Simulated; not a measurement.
Starting geometry of a relaxation: [silole]+ (intended: bonds 3 C–C, 4 C–H, 2 C–Si, 2 H–Si), bond Si3-H8 stretched by 0.9 A.

```xyz
11

C     -1.0604     0.7743    -0.4373
C      0.1790     1.2664    -0.3361
Si     1.3574    -0.1108     0.1924
C     -0.1086    -1.3003     0.2149
C     -1.2190    -0.6414    -0.1334
H     -1.9261     1.3561    -0.7249
H      0.4094     2.2998    -0.5379
H      2.3202     0.2383     2.3215
H      2.3606    -0.4405    -0.8197
H     -0.1116    -2.3499     0.4602
H     -2.2005    -1.0921    -0.1993
```
Charge +1, spin multiplicity 2.

**Question.** Describe the outcome of relaxing it with PBE0/def2-TZVP, unrestricted.

**Answer.** After 9 energy evaluations the energy has fallen by 62.0 kcal/mol and the intended bonds are there. Against the start: Newly counted as bonds: Si3–H8 (2.36 → 1.48 Å). The end point (C2v): minimum.

Final geometry:
```xyz
11

C     -1.0452     0.7583    -0.4069
C      0.2359     1.2762    -0.2535
Si     1.4079    -0.0880     0.3251
C     -0.0514    -1.2876     0.2968
C     -1.1994    -0.6181    -0.1115
H     -1.8893     1.3590    -0.7331
H      0.4363     2.3227    -0.4598
H      1.9233     0.1471     1.6894
H      2.4343    -0.4197    -0.6842
H     -0.0867    -2.3443     0.5420
H     -2.1655    -1.1058    -0.2040
```

Another start of this set ends 14.9 kcal/mol lower at this level (bonds 3 C–C, 5 C–H, 2 C–Si, 1 H–Si; Cs). At the end point <S²> = 0.77. Bonds are judged by distance (1.2 times the sum of covalent radii, 1.32 for bridging hydrogen, 1.5 where pieces are held stiffly; atoms across a flat four-ring of two O, N, S or halogen bridges, and doubly bridged s-block atoms, are not joined).

The first relaxation and Hessian took about 18 core-minutes (a rough figure).
